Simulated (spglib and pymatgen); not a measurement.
Space group Cmcm (No. 63); a = 6.4377 Å, b = 14.2951 Å, c = 6.7210 Å, α = β = γ = 90.00°

```
atom  site  symmetry       x       y       z
----  ----  --------  ------  ------  ------
K       4c       m2m  0.0000  0.5730  0.2500
K       4c       m2m  0.0000  0.2495  0.2500
Te      4c       m2m  0.0000  0.1100  0.7500
O       4c       m2m  0.0000  0.2372  0.7500
F      16h         1  0.2647  0.3877  0.0326
```

All O atoms are moved by 0.15 Å along [010], the rest is kept.

### Question
Give the symmetry of the changed crystal and its independent sites.

### Answer
Orthorhombic, point group mm2 (order 4, from 8), Pearson symbol oS32. (No energy is implied.) Sites in one of the equivalent settings:

Space group Amm2 (No. 38); a = 6.7210 Å, b = 6.4377 Å, c = 14.2951 Å, α = β = γ = 90.00°

```json
[
 {"atom": "K", "site": "2b", "symmetry": "mm2", "x": "0.5000", "y": "0.5000", "z": "0.0730"},
 {"atom": "K", "site": "2a", "symmetry": "mm2", "x": "0.0000", "y": "0.0000", "z": "0.4270"},
 {"atom": "K", "site": "2b", "symmetry": "mm2", "x": "0.5000", "y": "0.5000", "z": "0.7495"},
 {"atom": "K", "site": "2a", "symmetry": "mm2", "x": "0.0000", "y": "0.0000", "z": "0.7505"},
 {"atom": "Te", "site": "2b", "symmetry": "mm2", "x": "0.5000", "y": "0.5000", "z": "0.3900"},
 {"atom": "Te", "site": "2a", "symmetry": "mm2", "x": "0.0000", "y": "0.0000", "z": "0.1100"},
 {"atom": "O", "site": "2a", "symmetry": "mm2", "x": "0.0000", "y": "0.0000", "z": "0.2477"},
 {"atom": "O", "site": "2b", "symmetry": "mm2", "x": "0.5000", "y": "0.5000", "z": "0.2733"},
 {"atom": "F", "site": "8f", "symmetry": "1", "x": "0.2174", "y": "0.2353", "z": "0.1123"},
 {"atom": "F", "site": "8f", "symmetry": "1", "x": "0.2826", "y": "0.2647", "z": "0.3877"}
]
```

Structure: Materials Project mp-11014, relaxed with DFT. By spglib and pymatgen, symprec 0.01 Å.
